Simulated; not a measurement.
Input (CCSD(T)/aug-cc-pV(D+d)Z):
A basis named .json is the Basis Set Exchange file of that set.

Input for the program:
```yaml
crystal:
  periodic: [false, false, false]
  atoms:
    - {symbol: Si, position_ang: [-0.11085727, -0.05007417, 0.12172598]}
    - {symbol: C, position_ang: [-1.13529087, -0.61021349, 1.45019571]}
    - {symbol: C, position_ang: [1.13216951, 1.29326613, 0.68583096]}
    - {symbol: C, position_ang: [0.92882980, -1.46898810, -0.63565584]}
    - {symbol: C, position_ang: [-0.85420009, 0.76810210, -1.47409757]}
    - {symbol: H, position_ang: [-1.60968046, 0.11765689, 2.10987113]}
    - {symbol: H, position_ang: [-1.72998014, -1.51654593, 1.32805408]}
    - {symbol: H, position_ang: [1.81283092, 0.89123927, 1.44051218]}
    - {symbol: H, position_ang: [1.72653141, 1.68849321, -0.14559691]}
    - {symbol: H, position_ang: [0.59698349, 2.13359452, 1.14067392]}
    - {symbol: H, position_ang: [1.60840275, -1.88580120, 0.11195151]}
    - {symbol: H, position_ang: [0.27215262, -2.27904816, -0.97037327]}
    - {symbol: H, position_ang: [1.51827522, -1.14054871, -1.49903552]}
    - {symbol: H, position_ang: [-1.54709582, 0.07451157, -1.96245767]}
    - {symbol: H, position_ang: [-1.43041159, 1.65960059, -1.20413710]}
    - {symbol: H, position_ang: [-0.09505675, 1.06488649, -2.21126569]}
basis:
  gaussian:
    orbitals: aug-cc-pV_D+d_Z.json
total_charge: -1
magnetization: {spin_polarized: false}
correlation: {method: ccsd_t, electrons: outside_noble_gas}
output: {forces: true}
```

Output:

```
Functional definition: HF
integrals: 1.40 GiB planned
2221 factors; integrals over basis functions are off by at most 9.2e-4 eV
1.31 GiB of device memory are held for the factors and their scratch space
mean field: 1.38 GiB planned
mean field evaluation 1: about -12153.0258 eV, gradient 4.1e1 eV
mean field evaluation 2: about -12153.0425 eV, gradient 4.1e1 eV
mean field evaluation 4: about -12157.9466 eV, gradient 4.6e0 eV
mean field evaluation 8: about -12158.0380 eV, gradient 1.6e-3 eV
mean field evaluation 16: about -12158.0157 eV, gradient 2.8e-1 eV
mean field evaluation 32: about -12151.5763 eV, gradient 4.1e-2 eV
mean field -12158.03799132 eV, -446.7996551670 hartree, gradient 2.0e-6 eV, S^2 0.000000; 0 other end points of the search recorded, 0 dependent functions left out
9 core orbitals not correlated
reference -12158.03799132 eV, -446.7996551670 hartree; 16, 16 occupied and 198, 198 virtual orbitals, 2221 factors
densities: 10.50 GiB planned
second order -20.19996180 eV of doubles, -0.00000000 eV of singles
coupled cluster: 8.03 GiB planned
cycle   1  -21.46272374 eV  change    -1.3e0 eV  update   1.0e-1
cycle   2  -21.98304226 eV  change   -5.2e-1 eV  update   3.1e-2
cycle   3  -22.10118331 eV  change   -1.2e-1 eV  update   1.9e-2
cycle   4  -22.11030323 eV  change   -9.1e-3 eV  update   5.9e-3
cycle   5  -22.10717087 eV  change    3.1e-3 eV  update   4.4e-3
cycle   6  -22.10648107 eV  change    6.9e-4 eV  update   2.3e-3
cycle   7  -22.10655358 eV  change   -7.3e-5 eV  update   1.2e-3
cycle   8  -22.10647350 eV  change    8.0e-5 eV  update   6.0e-4
cycle   9  -22.10646984 eV  change    3.7e-6 eV  update   2.4e-4
cycle  10  -22.10658002 eV  change   -1.1e-4 eV  update   1.1e-4
cycle  11  -22.10653314 eV  change    4.7e-5 eV  update   6.5e-5
cycle  12  -22.10649892 eV  change    3.4e-5 eV  update   3.7e-5
cycle  13  -22.10650177 eV  change   -2.8e-6 eV  update   2.3e-5
cycle  14  -22.10649247 eV  change    9.3e-6 eV  update   1.2e-5
cycle  15  -22.10649646 eV  change   -4.0e-6 eV  update   5.7e-6
cycle  16  -22.10649892 eV  change   -2.5e-6 eV  update   3.2e-6
cycle  17  -22.10649869 eV  change    2.3e-7 eV  update   1.5e-6
perturbative correction -0.79928543 eV, -0.0293731976 hartree
the calculation of the forces begins
1.31 GiB of device memory are held for the factors and their scratch space
Total energy: -12180.94377544 eV, -447.6414272073 hartree
Atom 0 at    -0.110857    -0.050074     0.121726 Å, force     0.347994     0.197876    -0.467160 eV/Å
Atom 1 at    -1.135291    -0.610213     1.450196 Å, force     0.047213    -0.119153     0.241797 eV/Å
Atom 2 at     1.132170     1.293266     0.685831 Å, force    -0.245792    -0.263157    -0.116245 eV/Å
Atom 3 at     0.928830    -1.468988    -0.635656 Å, force    -0.205611     0.282683     0.144890 eV/Å
Atom 4 at    -0.854200     0.768102    -1.474098 Å, force     0.170620    -0.160810     0.309882 eV/Å
Atom 5 at    -1.609680     0.117657     2.109871 Å, force    -0.225353     0.360250     0.366325 eV/Å
Atom 6 at    -1.729980    -1.516546     1.328054 Å, force    -0.287249    -0.480577    -0.035934 eV/Å
Atom 7 at     1.812831     0.891239     1.440512 Å, force     0.327841    -0.178913     0.360147 eV/Å
Atom 8 at     1.726531     1.688493    -0.145597 Å, force     0.269506     0.174874    -0.386897 eV/Å
Atom 9 at     0.596983     2.133595     1.140674 Å, force    -0.242639     0.399157     0.217172 eV/Å
Atom 10 at     1.608403    -1.885801     0.111952 Å, force     0.325752    -0.207298     0.346567 eV/Å
Atom 11 at     0.272153    -2.279048    -0.970373 Å, force    -0.300513    -0.387030    -0.158946 eV/Å
Atom 12 at     1.518275    -1.140549    -1.499036 Å, force     0.268358     0.159288    -0.394353 eV/Å
Atom 13 at    -1.547096     0.074512    -1.962458 Å, force    -0.328941    -0.323345    -0.236909 eV/Å
Atom 14 at    -1.430412     1.659601    -1.204137 Å, force    -0.273964     0.423476     0.120377 eV/Å
Atom 15 at    -0.095057     1.064886    -2.211266 Å, force     0.352778     0.122679    -0.310715 eV/Å
Dipole moment:     0.518382     0.317892    -0.744243 e Å
```

It need not be the lowest isomer of its formula. Whether it binds its extra electron was not tested at this geometry.
